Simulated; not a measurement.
# Cu(111) / 1 layer Pd(111) / Cu(111): resistance against film thickness, part 3 of 3

Aim: what a thin film of another metal adds to the resistance, first Cu(111) / 1 layer Pd(111) / Cu(111).

unnamed code; plane-wave DFT, PBE, PAW files; ballistic transport by layer matching (Landauer), zero bias; PAW set soft_1 (the session's first sound run).

So far. Step 8 (With 7 layers, k-mesh 17×17×1, film layers 7): The conductance of the junction is 5.9e14 S/m², 1.2 % over the 5.9e14 S/m² of the last finished run, within the error estimates, leads' steps apart, of 6.7 and 6.4 %.

### 9. With 8 layers, k-mesh 17×17×1, film layers 8

The stack now holds 8 film layers; the k-mesh follows the cell, and the energies span -0.27 to 0.27 eV.

System of this step: Cu(111) / 8 layers Pd(111) / Cu(111). The cell holds 18 atoms: 10 Cu and 8 Pd. Its edges and angles: a = 2.556 Å, b = 2.556 Å, c = 41.673 Å, α = 90.0°, β = 90.0°, γ = 120.0°. It derives from Cu and Pd. Regions: lead, 10 atoms (10 Cu); films, 8 atoms (8 Pd). The structure is stacked along c, and the current runs across the ab planes.

input.yaml reads:

```yaml
crystal:
  lattice:
    - [2.5561627297, 0.0, 0.0]
    - [-1.2780813649, 2.2137018601, 0.0]
    - [0.0, 0.0, 41.6729377653]
  atoms:
    - { symbol: Cu, position: [0.0, 0.0, 0.0250414087] }
    - { symbol: Cu, position: [0.3333333333, 0.6666666667, 0.075124226] }
    - { symbol: Cu, position: [0.6666666667, 0.3333333333, 0.1252070433] }
    - { symbol: Cu, position: [0.0, 0.0, 0.1752898606] }
    - { symbol: Pd, position: [0.3333333333, 0.6666666667, 0.2315295084] }
    - { symbol: Pd, position: [0.6666666667, 0.3333333333, 0.2939259868] }
    - { symbol: Pd, position: [0.0, 0.0, 0.3563224652] }
    - { symbol: Pd, position: [0.3333333333, 0.6666666667, 0.4187189435] }
    - { symbol: Pd, position: [0.6666666667, 0.3333333333, 0.4811154219] }
    - { symbol: Pd, position: [0.0, 0.0, 0.5435119002] }
    - { symbol: Pd, position: [0.3333333333, 0.6666666667, 0.6059083786] }
    - { symbol: Pd, position: [0.6666666667, 0.3333333333, 0.6683048569] }
    - { symbol: Cu, position: [0.0, 0.0, 0.7245445048] }
    - { symbol: Cu, position: [0.3333333333, 0.6666666667, 0.7746273221] }
    - { symbol: Cu, position: [0.6666666667, 0.3333333333, 0.8247101394] }
    - { symbol: Cu, position: [0.0, 0.0, 0.8747929567] }
    - { symbol: Cu, position: [0.3333333333, 0.6666666667, 0.924875774] }
    - { symbol: Cu, position: [0.6666666667, 0.3333333333, 0.9749585913] }
kpoints:
  mp_grid: { grid: [17, 17, 1] }
hamiltonian:
  xc: pbe
  pseudopotentials: { kind: paw, paw: { folder: soft_1 } }
scf:
  occupations: { method: fermi_dirac, width: 0.1 }
output:
  transmission:
    leads: [[0, 1]]
    kmesh: [32, 32]
    e_range: [-0.27, 0.27]
    de: 0.036
  write_potential: true
  write_density: true
  volumetric_format: npy
```

The run is started by

```
$ dft run input.yaml --threads 4 --pin off --max-ram 15360MiB --backend cpu --events-out ev --progress --plain --runs-dir out
```

Numbers of over 12 decimals in the logs are rounded to 6 here.

Output:

```text
[...]
Crystal: 18 atoms, lattice volume = 235.810 Å³
Basis set: ecut = 420 eV, 4705 PW (Γ)
Bands: 201, of which v1, the nominal top of the filled ones, is band 167 counted from 1 (166 counted from 0)
Symmetry: 12 space group operations
[...]
k-points: 33 of 289
[...]
--- Transmission ---
  basis      : 55 plane waves across, 63 finite elements along
  points     : 102, standing for a mesh of 32 x 32
[...]
filled         : 15.9 meV over the level at which it is neutral
    channels       : 7.880859e-1 a spin
[...]
slowest decay  : 0.0518 /Å at (0.0938, 0.0000)
  junction   : crystal 0 to crystal 0, -1.39 to 38.20 Å
    transmission   : 4.341806e-1 a spin
[...]
resistance     : 8.0035e-4 Ω µm² beyond half of each lead's own
[key lines of the parts left out:]
SCF converged after 16 iterations
Free energy (F): -122033.160267 eV
Fermi energy:    18.063574 eV
```

It took 94 s on 4 threads of Arm Neoverse V1, shared host; peak memory 1.8 GiB; 5.8 min of CPU time.

This step gave:

- free energy: -122033.1603 eV
- energy at zero smearing: -122032.9547 eV
- Fermi energy: 18.06 eV
- step of the lead's potential: 3.2 meV
- lead conductance per cell: 0.7894 G₀
- conductance of the junction: 5.80e14 S/m²
- junction conductance per cell: 0.4232 G₀
- estimated errors of the junction's conductance: 0.1, 0, 6.2, 3.4, 0.1 % (energy step, band edges, k-mesh, leads' steps, distance from neutral)
- area resistance that the stack adds (contact term taken off, spin by spin): 0.8004 fΩ m²

Per spin. The transmission, zone mean by energy, zero at the Fermi level:

```tsv
energy (eV)	transmission, zone mean
-0.270	0.453
-0.234	0.468
-0.198	0.455
-0.162	0.465
-0.126	0.459
-0.090	0.433
-0.054	0.445
-0.018	0.393
0.018	0.434
0.054	0.440
0.090	0.409
0.126	0.379
0.162	0.382
0.198	0.400
0.234	0.347
0.270	0.353
```

The conductance of the junction is 5.8e14 S/m², 2.4 % under the 5.9e14 S/m² of the last finished run, within the error estimates, leads' steps apart, of 6.4 and 6.2 %.

### 10. With 9 layers, k-mesh 17×17×1, film layers 9

The stack now holds 9 film layers; the k-mesh follows the cell, and the energies span -0.27 to 0.27 eV.

System of this step: Cu(111) / 9 layers Pd(111) / Cu(111). The cell holds 18 atoms: 9 Cu and 9 Pd. Cell: a = 2.556 Å, b = 2.556 Å, c = 42.186 Å, α = 90.0°, β = 90.0°, γ = 120.0°. It derives from Cu and Pd. Regions: lead, 9 atoms (9 Cu); films, 9 atoms (9 Pd). The structure is stacked along c, and the current runs across the ab planes.

input.yaml, the sections that differ from step 9:

```yaml
crystal:
  lattice:
    - [2.5561627297, 0.0, 0.0]
    - [-1.2780813649, 2.2137018601, 0.0]
    - [0.0, 0.0, 42.1860841954]
  atoms:
    - { symbol: Cu, position: [0.0, 0.0, 0.024736808] }
    - { symbol: Cu, position: [0.3333333333, 0.6666666667, 0.074210424] }
    - { symbol: Cu, position: [0.6666666667, 0.3333333333, 0.1236840399] }
    - { symbol: Cu, position: [0.0, 0.0, 0.1731576559] }
    - { symbol: Pd, position: [0.3333333333, 0.6666666667, 0.2287132115] }
    - { symbol: Pd, position: [0.6666666667, 0.3333333333, 0.2903507066] }
    - { symbol: Pd, position: [0.0, 0.0, 0.3519882017] }
    - { symbol: Pd, position: [0.3333333333, 0.6666666667, 0.4136256969] }
    - { symbol: Pd, position: [0.6666666667, 0.3333333333, 0.475263192] }
    - { symbol: Pd, position: [0.0, 0.0, 0.5369006871] }
    - { symbol: Pd, position: [0.3333333333, 0.6666666667, 0.5985381823] }
    - { symbol: Pd, position: [0.6666666667, 0.3333333333, 0.6601756774] }
    - { symbol: Pd, position: [0.0, 0.0, 0.7218131725] }
    - { symbol: Cu, position: [0.3333333333, 0.6666666667, 0.7773687281] }
    - { symbol: Cu, position: [0.6666666667, 0.3333333333, 0.8268423441] }
    - { symbol: Cu, position: [0.0, 0.0, 0.8763159601] }
    - { symbol: Cu, position: [0.3333333333, 0.6666666667, 0.925789576] }
    - { symbol: Cu, position: [0.6666666667, 0.3333333333, 0.975263192] }
# kpoints, hamiltonian, scf, output: as in step 9
```

Output:

```text
[...]
Crystal: 18 atoms, lattice volume = 238.713 Å³
Basis set: ecut = 420 eV, 4767 PW (Γ)
Bands: 200, of which v1, the nominal top of the filled ones, is band 167 counted from 1 (166 counted from 0)
Symmetry: 12 space group operations
[...]
k-points: 33 of 289
[...]
--- Transmission ---
  basis      : 55 plane waves across, 65 finite elements along
  points     : 102, standing for a mesh of 32 x 32
[...]
filled         : 11.1 meV over the level at which it is neutral
    channels       : 7.880859e-1 a spin
[...]
slowest decay  : 0.0505 /Å at (0.0938, 0.0000)
  junction   : crystal 0 to crystal 0, -0.70 to 39.40 Å
    transmission   : 3.994166e-1 a spin
[...]
resistance     : 7.9549e-4 Ω µm² beyond half of each lead's own
[key lines of the parts left out:]
SCF converged after 16 iterations
Free energy (F): -122380.601687 eV
Fermi energy:    18.248165 eV
```

Run time: 96 s. Hardware: 4 threads; peak memory 1.8 GiB; 6 min of CPU time.

This step gave:

| Item | Value |
| --- | --- |
| free energy | -122380.6017 eV |
| energy at zero smearing | -122380.3785 eV |
| Fermi energy | 18.25 eV |
| step of the lead's potential | 8.1 meV |
| lead conductance per cell | 0.7890 G₀ |
| conductance of the junction | 5.81e14 S/m² |
| junction conductance per cell | 0.4243 G₀ |
| estimated errors of the junction's conductance | 0.3, 0, 6.6, 8.8, 0.8 % (energy step, band edges, k-mesh, leads' steps, distance from neutral) |
| area resistance that the stack adds (contact term taken off, spin by spin) | 0.7955 fΩ m² |

Per spin. Transmission, zone mean against energy, zero at the Fermi level:

```tsv
energy (eV)	transmission, zone mean
-0.270	0.502
-0.234	0.489
-0.198	0.476
-0.162	0.427
-0.126	0.423
-0.090	0.428
-0.054	0.459
-0.018	0.429
0.018	0.399
0.054	0.407
0.090	0.434
0.126	0.409
0.162	0.402
0.198	0.367
0.234	0.365
0.270	0.351
```

The conductance of the junction is 5.8e14 S/m², 0.26 % over the 5.8e14 S/m² of the last finished run, within the error estimates, leads' steps apart, of 6.2 and 6.6 %.

### 11. With 10 layers, k-mesh 17×17×1, film layers 10

The stack now holds 10 film layers; the k-mesh follows the cell, and the energies span -0.27 to 0.27 eV.

System of this step: Cu(111) / 10 layers Pd(111) / Cu(111). The cell holds 18 atoms: 8 Cu and 10 Pd. Cell: a = 2.556 Å, b = 2.556 Å, c = 42.699 Å, α = 90.0°, β = 90.0°, γ = 120.0°. It derives from Cu and Pd. Regions: lead, 8 atoms (8 Cu); films, 10 atoms (10 Pd). The structure is stacked along c, and the current runs across the ab planes.

input.yaml, the sections that differ from step 10:

```yaml
crystal:
  lattice:
    - [2.5561627297, 0.0, 0.0]
    - [-1.2780813649, 2.2137018601, 0.0]
    - [0.0, 0.0, 42.6992306256]
  atoms:
    - { symbol: Cu, position: [0.0, 0.0, 0.0244395285] }
    - { symbol: Cu, position: [0.3333333333, 0.6666666667, 0.0733185856] }
    - { symbol: Cu, position: [0.6666666667, 0.3333333333, 0.1221976426] }
    - { symbol: Cu, position: [0.0, 0.0, 0.1710766996] }
    - { symbol: Pd, position: [0.3333333333, 0.6666666667, 0.2259646053] }
    - { symbol: Pd, position: [0.6666666667, 0.3333333333, 0.2868613597] }
    - { symbol: Pd, position: [0.0, 0.0, 0.3477581141] }
    - { symbol: Pd, position: [0.3333333333, 0.6666666667, 0.4086548684] }
    - { symbol: Pd, position: [0.6666666667, 0.3333333333, 0.4695516228] }
    - { symbol: Pd, position: [0.0, 0.0, 0.5304483772] }
    - { symbol: Pd, position: [0.3333333333, 0.6666666667, 0.5913451316] }
    - { symbol: Pd, position: [0.6666666667, 0.3333333333, 0.6522418859] }
    - { symbol: Pd, position: [0.0, 0.0, 0.7131386403] }
    - { symbol: Pd, position: [0.3333333333, 0.6666666667, 0.7740353947] }
    - { symbol: Cu, position: [0.6666666667, 0.3333333333, 0.8289233004] }
    - { symbol: Cu, position: [0.0, 0.0, 0.8778023574] }
    - { symbol: Cu, position: [0.3333333333, 0.6666666667, 0.9266814144] }
    - { symbol: Cu, position: [0.6666666667, 0.3333333333, 0.9755604715] }
# kpoints, hamiltonian, scf, output: as in step 10
```

Output:

```text
[...]
Crystal: 18 atoms, lattice volume = 241.617 Å³
Basis set: ecut = 420 eV, 4817 PW (Γ)
Bands: 200, of which v1, the nominal top of the filled ones, is band 166 counted from 1 (165 counted from 0)
Symmetry: 12 space group operations
[...]
k-points: 33 of 289
[...]
--- Transmission ---
  basis      : 55 plane waves across, 65 finite elements along
  points     : 102, standing for a mesh of 32 x 32
[...]
filled         : 18.9 meV over the level at which it is neutral
    channels       : 7.880859e-1 a spin
[...]
slowest decay  : 0.0529 /Å at (0.0938, 0.0000)
  junction   : crystal 0 to crystal 0, 0.70 to 41.31 Å
    transmission   : 4.092519e-1 a spin
[...]
resistance     : 7.9853e-4 Ω µm² beyond half of each lead's own
[key lines of the parts left out:]
SCF converged after 16 iterations
Free energy (F): -122728.042322 eV
Fermi energy:    18.432686 eV
```

It took 92 s on 4 threads; peak memory 1.8 GiB; 5.8 min of CPU time.

This step gave:

* free energy: -122728.0423 eV
* energy at zero smearing: -122727.8030 eV
* Fermi energy: 18.43 eV
* step of the lead's potential: 3.9 meV
* lead conductance per cell: 0.7895 G₀
* conductance of the junction: 5.80e14 S/m²
* junction conductance per cell: 0.4237 G₀
* estimated errors of the junction's conductance: 0.2, 0, 5.7, 3.9, 0.3 % (energy step, band edges, k-mesh, leads' steps, distance from neutral)
* area resistance that the stack adds (contact term taken off, spin by spin): 0.7985 fΩ m²

Per spin. Transmission, zone mean against energy, zero at the Fermi level:

```tsv
energy (eV)	transmission, zone mean
-0.270	0.479
-0.234	0.460
-0.198	0.476
-0.162	0.474
-0.126	0.440
-0.090	0.417
-0.054	0.423
-0.018	0.451
0.018	0.409
0.054	0.414
0.090	0.419
0.126	0.405
0.162	0.415
0.198	0.372
0.234	0.386
0.270	0.346
```

The conductance of the junction is 5.8e14 S/m², 0.14 % under the 5.8e14 S/m² of the last finished run, within the error estimates, leads' steps apart, of 6.6 and 5.7 %.

### 12. Cost and result by level

Times are for 4 threads of Arm Neoverse V1, shared host. Results by setting:

```tsv
no.	film layers	area resistance that the stack adds (contact term taken off, spin by spin) (fΩ m²)	conductance of the junction (S/m²)	time	memory (GiB)
1	1	0.4308	7.38e14	89 s	0.86
2	2	0.7150	6.10e14	50 s	0.97
3	3	0.5957	6.58e14	52 s	0.97
4	4	0.7323	6.04e14	60 s	0.99
5	5	0.7869	5.84e14	71 s	1.4
6	6	0.7784	5.87e14	69 s	1.4
7	7	0.7596	5.94e14	68 s	1.4
8	8	0.8004	5.80e14	94 s	1.8
9	9	0.7955	5.81e14	96 s	1.8
10	10	0.7985	5.80e14	92 s	1.8
```

### 13. With 2 layers, with changed settings: kpoints.mp_grid.shift = [0.5, 0.5, 0.0]

The run is repeated with changed settings as a check of sensitivity.

This step: plane-wave DFT, PBE, PAW files; ballistic transport by layer matching (Landauer), zero bias; changed: kpoints.mp_grid.shift = [0.5, 0.5, 0.0]; PAW set soft_1.

System of this step: Cu(111) / 2 layers Pd(111) / Cu(111). The cell holds 12 atoms: 10 Cu and 2 Pd. Cell: a = 2.556 Å, b = 2.556 Å, c = 26.071 Å, α = 90.0°, β = 90.0°, γ = 120.0°. It derives from Cu and Pd. Regions: lead, 10 atoms (10 Cu); films, 2 atoms (2 Pd). The structure is stacked along c, and the current runs across the ab planes.

input.yaml, the sections that differ from step 11:

```yaml
crystal:
  lattice:
    - [2.5561627297, 0.0, 0.0]
    - [-1.2780813649, 2.2137018601, 0.0]
    - [0.0, 0.0, 26.0714704096]
  atoms:
    - { symbol: Cu, position: [0.0, 0.0, 0.0400264752] }
    - { symbol: Cu, position: [0.3333333333, 0.6666666667, 0.1200794257] }
    - { symbol: Cu, position: [0.6666666667, 0.3333333333, 0.2001323761] }
    - { symbol: Cu, position: [0.0, 0.0, 0.2801853266] }
    - { symbol: Pd, position: [0.3333333333, 0.6666666667, 0.3700794257] }
    - { symbol: Pd, position: [0.6666666667, 0.3333333333, 0.4698146734] }
    - { symbol: Cu, position: [0.0, 0.0, 0.5597087725] }
    - { symbol: Cu, position: [0.3333333333, 0.6666666667, 0.6397617229] }
    - { symbol: Cu, position: [0.6666666667, 0.3333333333, 0.7198146734] }
    - { symbol: Cu, position: [0.0, 0.0, 0.7998676239] }
    - { symbol: Cu, position: [0.3333333333, 0.6666666667, 0.8799205743] }
    - { symbol: Cu, position: [0.6666666667, 0.3333333333, 0.9599735248] }
kpoints:
  mp_grid: { grid: [17, 17, 1], shift: [0.5, 0.5, 0.0] }
# hamiltonian, scf, output: as in step 11
```

Output:

```text
Warning: crystal.symmetry: narrowed to the stabiliser of the k-point mesh — unitary ops 12 → 4; excluded 8 operations that carry a point of the 17×17×1 mesh (shift [0.5, 0.5, 0]) off the mesh (the run samples exactly the mesh kpoints.mp_grid names, as under crystal.symmetry.detect: false, and its converged state has the mesh's symmetry, not the crystal's; ε∞, the Born charges and the force constants of a linear response (`dielectric:` by the response, `phonons.method: dfpt`) are averaged over those of the crystal's operations that the state keeps within a tolerance, where `mesh_tensors`, `unaveraged_element` or `gamma_mean_max_change_ev_ang2` stands beside them; [rest of the remark cut]
[...]
Crystal: 12 atoms, lattice volume = 147.528 Å³
Basis set: ecut = 420 eV, 2937 PW (Γ)
Bands: 136, of which v1, the nominal top of the filled ones, is band 113 counted from 1 (112 counted from 0)
Symmetry: 4 space group operations
k-points: 81 of 289
[...]
SCF iter   1: F=—  HF=-80224.191789 eV  |F-HF|=—  |Δ(HF+E_count)|=         —  Δρ=2.97e-1  dr2=1.84e3  ethr=3.10e-3  ⟨swp⟩=4.4  Hψ=33157  notcnv=0  defer=199
[...]
SCF iter  16: F=-80197.393344 eV  HF=-80197.393344 eV  |F-HF|=3.65e-8  |Δ(HF+E_count)|=   9.81e-9  Δρ=1.69e-6  dr2=3.64e-8  ethr=4.42e-11  ⟨swp⟩=8.5  Hψ=37543  notcnv=0
SCF 1 converged in 16 iterations: F = -80197.393344 eV  dr2 = 3.64e-8
[...]
transmission: 1041 of 10374 steps passed
transmission: 2075 of 10374 steps passed
[...]
transmission: 10374 of 10374 steps passed
SCF converged after 16 iterations
Free energy (F): -80197.393344 eV
[...]
Internal energy: -80197.240764 eV  (E = F + TS)
E sigma→0 (E₀):  -80197.317054 eV
Entropy (-TS):   -0.152579 eV (-12.715 meV/atom)
Fermi energy:    17.036607 eV
[...]
--- Band table (eV; the first three rows and the last of 81) ---
  k-point 0: bands = [... 109 lower, 15.2914, 15.3434, 15.4036, 15.4260, 15.5628, 15.7573, 16.2102, 16.3315, ... 19 higher]
  k-point 1: bands = [... 109 lower, 15.3360, 15.3966, 15.4279, 15.5146, 15.7906, 16.0777, 16.2593, 16.5229, ... 19 higher]
  k-point 2: bands = [... 109 lower, 15.3836, 15.3976, 15.4417, 15.7052, 16.0152, 16.1447, 16.3397, 16.5421, ... 19 higher]
  k-point 80: bands = [... 109 lower, 17.6480, 17.6725, 17.7046, 17.8460, 18.1540, 18.2069, 18.4084, 18.4153, ... 19 higher]
--- Transmission ---
  basis      : 55 plane waves across, 38 finite elements along
  points     : 273, standing for a mesh of 32 x 32
[...]
filled         : 2.7 meV under the level at which it is neutral
    channels       : 7.880859e-1 a spin
[...]
slowest decay  : 0.0442 /Å at (-0.0938, 0.0938)
  junction   : crystal 0 to crystal 0, -1.39 to 22.60 Å
    transmission   : 4.459856e-1 a spin
[...]
resistance     : 7.0691e-4 Ω µm² beyond half of each lead's own
```

Run time: 1.8 min. Hardware: 4 threads; peak memory 1.4 GiB.

Numbers from this step:

| Property | Result |
| --- | --- |
| free energy | -80197.3933 eV |
| energy at zero smearing | -80197.3171 eV |
| Fermi energy | 17.04 eV |
| step of the lead's potential | 3.1 meV |
| estimated errors of the lead's conductance | 0, 2.9, 0 % (band edges, k-mesh, distance from neutral) |
| lead conductance per cell | 0.7885 G₀ |
| conductance of the junction | 6.12e14 S/m² |
| junction conductance per cell | 0.4472 G₀ |
| estimated errors of the junction's conductance | 0.1, 0, 4.3, 0.9, 0.2 % (energy step, band edges, k-mesh, leads' steps, distance from neutral) |
| area resistance that the stack adds (contact term taken off, spin by spin) | 0.7069 fΩ m² |

Per spin. Transmission, zone mean against energy, zero at the Fermi level:

```tsv
energy (eV)	transmission, zone mean
-0.270	0.509
-0.234	0.492
-0.198	0.480
-0.162	0.477
-0.126	0.476
-0.090	0.470
-0.054	0.471
-0.018	0.449
0.018	0.446
0.054	0.434
0.090	0.417
0.126	0.406
0.162	0.400
0.198	0.396
0.234	0.396
0.270	0.390
```

With the changed settings the conductance of the junction moves by 0.40 % from the earlier run's 6.1e14 S/m².

### 14. Results

- area resistance, 1 layer: 0.431 fΩ m²
- area resistance, 2 layers: 0.715 fΩ m²
- area resistance, 3 layers: 0.596 fΩ m²
- area resistance, 4 layers: 0.732 fΩ m²
- area resistance, 5 layers: 0.787 fΩ m²
- area resistance, 6 layers: 0.778 fΩ m²
- area resistance, 7 layers: 0.760 fΩ m²
- area resistance, 8 layers: 0.800 fΩ m²
- area resistance, 9 layers: 0.795 fΩ m²
- area resistance, 10 layers: 0.799 fΩ m²

What this shows: The stack adds 0.43 fΩ m² with 1 layer and 0.80 fΩ m² with 10. From 2 layers on no step exceeds the two runs' error estimates together, as expected where only the two interfaces scatter; half the mean, 0.38 fΩ m², is a rough coherent figure for one interface. Atoms sit on ideal sites and aren't relaxed. Pd(111) is compressed by 7.1 % in plane to fit Cu(111).

[Logs are printed without paths, hosts, clocks, repeated set-up lines and the standing remarks that a program may print on its own settings, such as how far it seeks lower states.]

[Hosts, paths, dates, database ids (printed as entryN), source tags and the programs' standing remarks are cut or masked in the printed files.]
